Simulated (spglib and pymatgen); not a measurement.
# NdB₂Ru₃ in P6/mmm

Space group P6/mmm (No. 191); a = 5.571 Å, b = 5.571 Å, c = 3.049 Å, α = 90.00°, β = 90.00°, γ = 120.00°

```
atom  site  symmetry       x       y       z
----  ----  --------  ------  ------  ------
Nd      1a     6/mmm  0.0000  0.0000  0.0000
B       2c      -6m2  0.3333  0.6667  0.0000
Ru      3g       mmm  0.5000  0.5000  0.5000
```

**Question.** Expand the sites to the full conventional cell.

**Answer.** 6 atoms, in fractional coordinates:

| atom | x | y | z |
|---|---|---|---|
| Nd | 0.0000 | 0.0000 | 0.0000 |
| B | 0.3333 | 0.6667 | 0.0000 |
| B | 0.6667 | 0.3333 | 0.0000 |
| Ru | 0.0000 | 0.5000 | 0.5000 |
| Ru | 0.5000 | 0.0000 | 0.5000 |
| Ru | 0.5000 | 0.5000 | 0.5000 |

Structure: Materials Project mp-7099, relaxed with DFT. Worked out with spglib and pymatgen to 0.01 Å.
